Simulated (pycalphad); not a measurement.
All values are pycalphad results on the COST 507 light-alloy database (1999) (1 atm), not direct measurements. The database dates from 1999; later assessments differ in places, in temperatures and in the compounds included. Amounts are mole fractions of atoms.

### Question
Give the equilibrium state of Al-49.2W (at.%) at 2500 K.

### Answer
liquid, fraction 0.720, with 31.9 W at.%; bcc, fraction 0.280, with 93.9 W at.%.

### Question
Give the equilibrium state of Al-49.2W (at.%) at 1900 K.

### Answer
```
T = 1900.00 K, P = 101325 Pa, N = 1 mol of atoms
G = -117624 J/mol, H = 49817 J/mol, S = 88.13 J/(mol K)  (SER reference)
chemical potentials (J/mol): Al -122071, W -113032
phase             fraction      x(Al)       x(W)
AL2W                0.7195     0.6667     0.3333
BCC_A2              0.2805     0.1011     0.8989
```

Database names, with the compositions (at.%) that they take in these runs: AL2W: Al 67 W 33. BCC_A2 is bcc.
